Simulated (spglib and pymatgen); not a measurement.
Film: PrSnRu, Pnma (No. 62), a = 7.6789 Å, b = 4.8671 Å, c = 7.3694 Å, α = β = γ = 90.00°.

Substrate: Si, Fd-3m, origin choice 1 (No. 227), a = b = c = 5.4437 Å, α = β = γ = 90.00°; face (001).

**Question.** How well do low-index faces of PrSnRu match Si (001)? Give a small common cell within about 3 % in length and 1 % in angle.

**Answer.** Several could match; the one computed here: lattice matching after Zur and McGill, cells up to 250 Å², about 3 % in length and 1 % in angle, strain as put on the film; geometry alone, chemistry at the interface ignored.

```tsv
film face	film meshes	substrate meshes	area (Å²)	side 1 (Å)	side 2 (Å)	angle (°)	strain 1 (%)	strain 2 (%)
(100)	5	12	177.8	12.17	15.40	71.6	-0.3	-0.8
(010)	none	–	–	–	–	–	–	–
(001)	4	10	148.2	7.70	19.25	90.0	+0.3	-1.1
(110)	none	–	–	–	–	–	–	–
```

Si: Structure: Materials Project mp-149, relaxed with DFT.

Structure: Materials Project mp-21010, relaxed with DFT. By spglib and pymatgen, symprec 0.01 Å.
